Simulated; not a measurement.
Defect: interstitial Mg in zinc-blende GaAs, charge state +2. Calculation: PBE, PAW files of an earlier set (plane waves to 420 eV).

64-site cell at the relaxed PBE lattice, one k-point at (0.250, 0.250, 0.250), smearing 0.05 eV, spin-restricted, no finite-size correction. Energies are static. PBE gaps are too small, and in this host the defect's levels may merge with the bands. The charge state is imposed; whether it is stable for some Fermi level was not computed. Sites that were not tried may lie lower. The start lies 0.12 eV above the lowest site run (PBE).

Barriers: single points on a 2×2×2 k-point mesh shifted by half a step at the bands' geometries.

The step: Mg moves alone to another site. Atoms about the jump, Cartesian Å from the middle of the jump, before and after:

| atom | x0 | y0 | z0 | x1 | y1 | z1 |
|---|---|---|---|---|---|---|
| Mg1 | -0.72 | 0.71 | 0.71 | 0.72 | -0.71 | -0.71 |
| As2 | -0.72 | -2.16 | 0.72 | -0.76 | -2.20 | 0.77 |
| As3 | -0.72 | 0.72 | -2.15 | -0.77 | 0.77 | -2.20 |
| As4 | 2.16 | 0.72 | 0.72 | 2.22 | 0.78 | 0.79 |
| Ga5 | 0.84 | -0.84 | 2.28 | 0.72 | -0.72 | 2.26 |
| Ga6 | 0.84 | 2.27 | -0.84 | 0.72 | 2.25 | -0.71 |
| Ga7 | -2.29 | -0.85 | -0.85 | -2.26 | -0.72 | -0.72 |
| As8 | 2.16 | -2.16 | -2.16 | 2.20 | -2.20 | -2.20 |
| Ga9 | -2.28 | 2.27 | 2.27 | -2.16 | 2.16 | 2.17 |
| As10 | -3.59 | 0.72 | 0.72 | -3.60 | 0.74 | 0.74 |
| Ga11 | 0.74 | -3.59 | -0.74 | 0.71 | -3.70 | -0.72 |
| As12 | -0.71 | 0.72 | 3.60 | -0.73 | 0.74 | 3.61 |
| As13 | -0.71 | 3.59 | 0.72 | -0.73 | 3.61 | 0.74 |
| Ga14 | 0.74 | -0.74 | -3.59 | 0.71 | -0.72 | -3.69 |
| Ga15 | 3.59 | -0.74 | -0.73 | 3.69 | -0.72 | -0.71 |

Task: Where do these atoms stand at the saddle point, and how high is it?

Result: 
```
atom      x      y      z
----  -----  -----  -----
Mg1   -0.01  -0.01   0.00
As2   -0.78  -2.27   0.77
As3   -0.78   0.77  -2.27
As4    2.27   0.78   0.78
Ga5    0.81  -0.82   2.39
Ga6    0.81   2.38  -0.82
Ga7   -2.41  -0.83  -0.82
As8    2.13  -2.13  -2.13
Ga9   -2.13   2.13   2.13
As10  -3.61   0.71   0.71
Ga11   0.72  -3.62  -0.72
As12  -0.71   0.71   3.61
As13  -0.71   3.61   0.71
Ga14   0.72  -0.73  -3.62
Ga15   3.61  -0.72  -0.72
```
It lies 0.62 eV above the start and 0.74 eV above the end. The saddle point's order was not checked, and it lies on a symmetry element of the cell, where a band can be held.
